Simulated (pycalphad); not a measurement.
Computed with pycalphad from the COST 507 light-alloy database (1999), at 1 atm. The database dates from 1999; later assessments differ in places, in temperatures and in the compounds included. Diffusion is slow at the low end, where real alloys seldom reach equilibrium.

Molar enthalpy of Ta-13.48Ti (at.%) in equilibrium (SER reference):

```csv
T (K),H (kJ/mol),phases
3500,139.89,liquid
3350,133.55,liquid
3200,127.18,liquid
3150,125.06,liquid
3100,122.95,liquid
3050,114.06,liquid + bcc
2900,84.19,bcc + liquid
2850,80.43,bcc
2800,78.50,bcc
2750,76.61,bcc
2600,71.07,bcc
2450,65.73,bcc
2300,60.55,bcc
2150,55.53,bcc
2000,50.65,bcc
1850,45.92,bcc
1700,41.30,bcc
1550,36.78,bcc
1400,32.34,bcc
1250,27.97,bcc
1100,23.68,bcc
950,19.45,bcc
800,15.31,bcc
650,11.24,bcc
500,5.97,bcc + hcp
```

Cooling from 3100 K to 2850 K, across the freezing range, releases 42.5 kJ/mol, or 261 J/g. The slope is 42 J/(mol K) in the liquid and 38 J/(mol K) just below the solidus, where it includes any heat of precipitation. Liquidus 3076 K, solidus 2883 K. Changes were sought between steps of 50 K, so a narrower field can be missed.
